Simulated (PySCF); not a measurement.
Gas-phase reaction: 6 H₃SiGeH₃ + i-Si₄H₁₀ ⇌ 2 Ge₃H₈ + 5 Si₂H₆

Computed with PySCF and rigid-rotor harmonic-oscillator thermochemistry at 1 bar. † marks an energy on the PBE0/def2-TZVP geometry and frequencies. MP2 and CCSD(T) freeze the core. All species are closed-shell singlets. Ge: all electrons, no relativistic terms. MP2 isn't extrapolated to the basis-set limit. CCSD(T) isn't extrapolated to the basis-set limit.

MP2/def2-TZVPP† gives ΔH°(298 K) = -28 kJ.

Task: What do ωB97X-V/def2-TZVP†, CCSD(T)/def2-SVP†, PBE0/def2-SVP† give?

Result: ωB97X-V/def2-TZVP†: -21 kJ; CCSD(T)/def2-SVP†: -18 kJ; PBE0/def2-SVP†: -10 kJ. For scale, ΔH°(298 K) is -28 kJ at this level, -19 kJ at ωB97M-V/def2-TZVP†, and runs from -34 to -10 kJ over the 17 levels computed.
